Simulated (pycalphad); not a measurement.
Effect of Ti content in Fe-Ti

CALPHAD calculation (pycalphad, COST 507 light-alloy database (1999)), 1 atm. The data set is of 1999 and partly superseded. Amounts are mole fractions of atoms. Kinetics are ignored, which matters at the lower temperatures.

```tsv
alloy	liquidus (°C)	first solid	solidus (°C)	phases at 452 °C
Fe-27.47Ti (wt.%)	1431	LAVES_C14	1397	LAVES_C14 0.94, BCC_A2 0.06
Fe-42.17Ti (wt.%)	1371	LAVES_C14	1320	FETI 0.74, LAVES_C14 0.26
Fe-57.59Ti (wt.%)	[?]	[?]	[?]	[?]
```

Task: Fill in the missing entries.

Result: 
- Fe-57.59Ti (wt.%), liquidus (°C): 1250
- Fe-57.59Ti (wt.%), first solid: FETI
- Fe-57.59Ti (wt.%), solidus (°C): 1076
- Fe-57.59Ti (wt.%), phases at 452 °C: FETI 0.77, HCP_A3 0.23

Database names, with the compositions (at.%) that they take in these runs: LAVES_C14: Fe 63-69 Ti 31-37; FETI: Fe 50 Ti 50. BCC_A2 is bcc; HCP_A3 is hcp.
